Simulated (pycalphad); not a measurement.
# Phase fractions of Y-10.92Cu (wt.%)

All values are pycalphad results on the COST 507 light-alloy database (1999) (1 atm), not direct measurements. The data set is of 1999 and partly superseded. Amounts are mole fractions of atoms. Kinetics are ignored, which matters at the lower temperatures.

```csv
T (K),LIQUID,HCP_A3,CUY
1650,1.000,-,-
1550,0.708,0.292,-
1450,0.569,0.431,-
1350,0.501,0.499,-
1250,0.459,0.541,-
1150,0.431,0.569,-
1050,-,0.707,0.293
950,-,0.707,0.293
850,-,0.707,0.293
750,-,0.707,0.293
650,-,0.707,0.293
550,-,0.707,0.293
```

Database names, with the compositions (at.%) that they take in these runs: CUY: Y 50 Cu 50. HCP_A3 is hcp.
